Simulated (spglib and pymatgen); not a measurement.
Film: Ta7Co6, R-3m, hexagonal axes (No. 166), a = b = 4.9522 Å, c = 26.1749 Å, α = β = 90.00°, γ = 120.00°.

Substrate: Al2O3, R-3c, hexagonal axes (No. 167), a = b = 4.8050 Å, c = 13.1162 Å, α = β = 90.00°, γ = 120.00°; face (100).

Find a small coincidence cell for low-index faces of Ta7Co6 on Al2O3 (100), and its misfit.

This is not unique; one that fits is lattice matching after Zur and McGill, cells up to 250 Å², about 3 % in length and 1 % in angle, strain as put on the film; geometry alone, chemistry at the interface ignored.

```
film face  film meshes  substrate meshes  area (Å²)  side 1 (Å)  side 2 (Å)  angle (°)  strain 1 (%)  strain 2 (%)
---------  -----------  ----------------  ---------  ----------  ----------  ---------  ------------  ------------
(001)                6                 2      126.0        4.81       26.23       90.0          -3.0          +1.9
(100)                1                 2      126.0        4.81       26.23       90.0          -3.0          +0.2
(110)             none                 –          –           –           –          –             –             –
(012)             none                 –          –           –           –          –             –             –
```

Al2O3: Structure: Materials Project mp-1143, relaxed with DFT.

Structure: Materials Project mp-1104548, relaxed with DFT. By spglib and pymatgen, symprec 0.01 Å.
